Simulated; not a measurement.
Unnamed-code run on PtS2 (P3m1, 3 atoms in the cell): self-consistent single point.

Method: PBE, PAW files (plane waves; the unnamed code).

The change in words: lattice scaled by 0.98; basis.ecutwfc: 30.9 Ry → 21.7 Ry. Reference geometry:
```
PtS2
1.0
    1.76115    -3.05040     0.00000
    1.76115     3.05040     0.00000
    0.00000     0.00000     5.01480
Pt S
1 2
Direct
  0.00000   0.00000   0.00997
  0.33333   0.66667   0.23000
  0.66667   0.33333   0.77000
```

Reference input (self-consistent single point, DFT, PBE, plane waves, PAW files): basis.ecutwfc = 30.9 Ry; kpoints.mp_grid.grid = 8 8 5; hamiltonian.xc = pbe; hamiltonian.pseudopotentials = {kind: paw} (the program's default PAW files); scf.occupations.method = fermi_dirac; scf.occupations.width = 0.0037 Ry. This run's input differs from it in these lines:

Input for the unnamed code:
```diff
@@ -3,5 +3,5 @@
   lattice:
-    - [1.761150, -3.050401, 0.000000]
-    - [1.761150, 3.050401, 0.000000]
-    - [0.000000, 0.000000, 5.014800]
+    - [1.725927, -2.989393, 0.000000]
+    - [1.725927, 2.989393, 0.000000]
+    - [0.000000, 0.000000, 4.914504]
   atoms:
@@ -11,3 +11,3 @@
 basis:
-  ecutwfc: 30.9 Ry
+  ecutwfc: 21.7 Ry
 kpoints:
```

Output (repeated stretches shortened):

```
SCF iter   1: F=—  HF=-14329.737672 eV  |F-HF|=—  |Δ(HF+E_count)|=         —  Δρ=8.41e-2  dr2=3.27e0  ethr=3.10e-3  ⟨swp⟩=6.3  Hψ=4251  notcnv=0
all-band conjugate gradients solve this SCF's bands
preconditioner: auto → Resta (q_TF=auto, 2.500 Å⁻¹)
SCF iter   2: F=—  HF=-14329.081811 eV  |F-HF|=—  |Δ(HF+E_count)|=   6.56e-1  Δρ=2.81e-2  dr2=1.83e-1  ethr=3.10e-3  ⟨swp⟩=3.1  Hψ=1742  notcnv=0
   [... lines left out ...]
SCF iter   5: F=—  HF=-14329.070945 eV  |F-HF|=—  |Δ(HF+E_count)|=   9.31e-4  Δρ=3.92e-4  dr2=6.34e-5  ethr=3.63e-6  ⟨swp⟩=2.6  Hψ=1297  notcnv=0
SCF iter   6: F=—  HF=-14329.071017 eV  |F-HF|=—  |Δ(HF+E_count)|=   7.20e-5  Δρ=7.24e-5  dr2=3.91e-6  ethr=2.11e-7  ⟨swp⟩=2.0  Hψ=1201  notcnv=0
SCF iter   7: F=—  HF=-14329.071019 eV  |F-HF|=—  |Δ(HF+E_count)|=   2.51e-6  Δρ=1.48e-5  dr2=1.23e-7  ethr=1.30e-8  ⟨swp⟩=2.0  Hψ=1143  notcnv=0
SCF iter   8: F=-14329.071020 eV  HF=-14329.071020 eV  |F-HF|=1.34e-8  |Δ(HF+E_count)|=   2.14e-7  Δρ=4.50e-6  dr2=1.50e-8  ethr=3.33e-10  ⟨swp⟩=6.8  Hψ=3701  notcnv=0
SCF 1 converged in 8 iterations: F = -14329.071020 eV  dr2 = 1.50e-8
Free energy (F): -14329.071020 eV
Internal energy: -14329.071015 eV  (E = F + TS)
E sigma→0 (E₀):  -14329.071017 eV
Entropy (-TS):   -0.000004 eV (-0.001 meV/atom)
Fermi energy:    12.941185 eV
--- Forces (eV/Å), atoms counted from 1 ---
  atom   1  Pt     0.00000000    -0.00000000    -1.16631750
  atom   2  S      0.00000000    -0.00000000     2.98574449
  atom   3  S     -0.00000000     0.00000000    -1.81943507
--- Stress (GPa, compression-positive) ---
       29.637981       0.000000      -0.000000
        0.000000      29.637981      -0.000000
       -0.000000      -0.000000      20.442734
  P = ⅓ Tr σ = 26.5729 GPa (265.729 kbar)
  The stress holds the Pulay correction. Without it, at fixed plane waves, as pw.x and ABINIT print it: P = 19.6303 GPa
```

The run converged in 8 iterations. Against the reference run the free energy goes up by 207 meV/atom, the pressure goes from 13.40 to 26.57 GPa, the largest force goes from 1.845 to 2.986 eV/Å and the gap on the mesh goes from 0.952 to 1.011 eV.

The starting cell has typed, rounded lattice constants, without a prior relaxation at this level. Its lattice was rescaled by up to half a per cent. One atom was moved a little off its site on purpose. For this run, on top of that: lattice scaled by 0.98. Spin-orbit coupling is off. Forces in this geometry exceed 1 eV/Å. The unnamed code's pressure includes its estimate of the finite-basis (Pulay) stress. Without the estimate this run gives 19.63 GPa. The cutoff lies below the one recommended for these files.
